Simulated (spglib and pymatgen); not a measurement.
An unreduced description of a crystal follows.

```xyz
28
Lattice="12.2527 0.0000 -12.2527 -6.1263 18.3790 -6.1263 6.1263 6.1263 -6.1263" Properties=species:S:1:pos:R:3 pbc="T T T"
Br     2.9426    17.9432   -14.2626
Br    11.9976     8.7537   -14.2626
Br     9.0017     8.8210   -11.1994
Br     2.9426    14.8800   -11.0649
Br    12.0649    11.7496   -17.3258
Br     2.8081    11.8841    -8.0690
Br     9.0017    11.7496   -14.1281
Br     5.9385    14.9473   -14.1281
Br    -0.1206    14.8128    -8.0690
Br     5.8712    17.9432   -17.1913
Br    15.0608     8.6864   -17.2585
Br     6.0058    11.8841   -11.1322
La    12.0649     5.5739   -14.0787
La     9.0017    17.8266   -17.3752
La     2.9920     8.7537    -8.1857
La     8.8850    20.8897   -20.3217
La     9.1183     5.6905   -11.0155
La     2.7587    18.0598   -11.1322
La     5.8219     8.7537   -11.0155
La     2.8753    21.1230   -14.0787
La     5.9385    21.1230   -17.3752
La    11.9482    17.9432   -20.4383
La     6.0552     5.8072    -8.0690
La    -0.0712    20.8897   -11.1322
Si     5.9385     8.7537    -8.0690
Si    -0.1878    17.9432   -11.1322
Si    -3.2510    17.9432    -8.0690
Si     9.0017    14.8800   -17.2585
```

Task: Determine the space group and list the independent atoms.

Result: Cubic, point group 432, Pearson symbol cI56; the primitive cell holds 28 atoms. Sites, in one of the equivalent choices of origin:

Space group I4₁32 (No. 214); a = 12.253 Å, b = 12.253 Å, c = 12.253 Å, α = 90.00°, β = 90.00°, γ = 90.00°

| atom | site | symmetry | x | y | z |
|---|---|---|---|---|---|
| La | 24g | ..2 | 0.1155 | 0.3655 | 0.1250 |
| Si | 8a | .32 | 0.1250 | 0.1250 | 0.1250 |
| Br | 24h | ..2 | 0.1195 | 0.1305 | 0.6250 |

Structure: Materials Project mp-29995, relaxed with DFT. By spglib and pymatgen, symprec 0.01 Å.
